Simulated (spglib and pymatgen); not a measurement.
```cif
data_Cl16Hg4K8
_chemical_formula_sum 'K8 Hg4 Cl16'
_space_group_name_H-M_alt 'Pbam'
_space_group_IT_number 55
_space_group_name_Hall '-P 2 2ab'
_cell_length_a 7.76311
_cell_length_b 11.84820
_cell_length_c 8.90057
_cell_angle_alpha 90.000
_cell_angle_beta 90.000
_cell_angle_gamma 90.000
loop_
_atom_site_label
_atom_site_type_symbol
_atom_site_symmetry_multiplicity
_atom_site_Wyckoff_symbol
_atom_site_fract_x
_atom_site_fract_y
_atom_site_fract_z
_atom_site_occupancy
K1 K 4 g 0.40768 0.17896 0.00000 1
K2 K 4 h 0.40682 0.18190 0.50000 1
Hg1 Hg 4 e 0.00000 0.00000 0.25007 1
Cl1 Cl 4 g 0.27252 0.44024 0.00000 1
Cl2 Cl 4 h 0.27061 0.44203 0.50000 1
Cl3 Cl 8 i 0.11984 0.19269 0.24955 1
```

Compute the powder pattern for neutron radiation (λ = 1.5401 Å).

Simulated powder pattern, neutron, λ = 1.5401 Å (kinematic, ideal powder, no thermal factors, coherent scattering alone; the 30 strongest lines at most, above 1 %, up to 2θ = 90°):

| 2θ (°) | I/Imax (%) | hkl |
|---|---|---|
| 13.62 | 100 | (110) |
| 24.22 | 68 | (112) |
| 27.55 | 56 | (122) |
| 30.53 | 60 | (202) |
| 31.47 | 87 | (212) |
| 32.31 | 79 | (140) |
| 34.15 | 83 | (222) |
| 37.90 | 34 | (320) |
| 40.49 | 70 | (004) |
| 44.83 | 70 | (152) |
| 46.61 | 50 | (332) |
| 49.36 | 52 | (420) |
| 50.51 | 23 | (062) |
| 51.11 | 34 | (342) |
| 51.95 | 31 | (162) |
| 52.73 | 67 | (144) |
| 56.66 | 34 | (324) |
| 63.42 | 24 | (272) |
| 65.68 | 67 | (424) |
| 67.81 | 26 | (264) |
| 68.04 | 24 | (216) |
| 68.15 | 28 | (532)+(354) |
| 69.60 | 26 | (226) |
| 71.76 | 25 | (542) |
| 73.79 | 28 | (364) |
| 76.69 | 31 | (156) |
| 78.00 | 23 | (336) |
| 84.53 | 26 | (0 10 2) |
| 85.15 | 49 | (482) |
| 88.04 | 28 | (572) |

The structure is the DFT-relaxed one (GGA, GGA+U or r2SCAN) of Materials Project entry mp-725973. By spglib and pymatgen, symprec 0.01 Å.
